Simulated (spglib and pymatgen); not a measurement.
ScFe₂: a form to analyse

A powder of ScFe₂ is cubic.

Simulated powder pattern, Fe Kα, λ = 1.93735 Å (kinematic, ideal powder, no thermal factors, no anomalous dispersion; the 18 strongest lines at most, above 1 %, up to 2θ = 90°):

```json
[
 {"2θ (°)": "27.58", "I/Imax (%)": "20"},
 {"2θ (°)": "45.82", "I/Imax (%)": "20"},
 {"2θ (°)": "54.32", "I/Imax (%)": "100"},
 {"2θ (°)": "56.95", "I/Imax (%)": "49"},
 {"2θ (°)": "66.81", "I/Imax (%)": "8.9"},
 {"2θ (°)": "73.74", "I/Imax (%)": "3.8"},
 {"2θ (°)": "84.80", "I/Imax (%)": "6.4"}
]
```

Q: What lattice and cell parameters give these lines?

A: With 1/d² = (h² + k² + l²)/a², the values of sin²θ stand in the ratios 3 : 8 : 11 : 12 : 16 : 19 : 24. Centring F, a = 7.0376 Å, b = 7.0376 Å, c = 7.0376 Å, α = 90.00°, β = 90.00°, γ = 90.00°. Lines: 27.58° (111), 45.82° (220), 54.32° (311), 56.95° (222), 66.81° (400), 73.74° (331), 84.80° (422). The structure behind the pattern has space group Fd-3m, origin choice 1 (No. 227); the lines alone need not fix it.

The structure is the DFT-relaxed one (GGA, GGA+U or r2SCAN) of Materials Project entry mp-540. (spglib and pymatgen; tolerance 0.01 Å.)
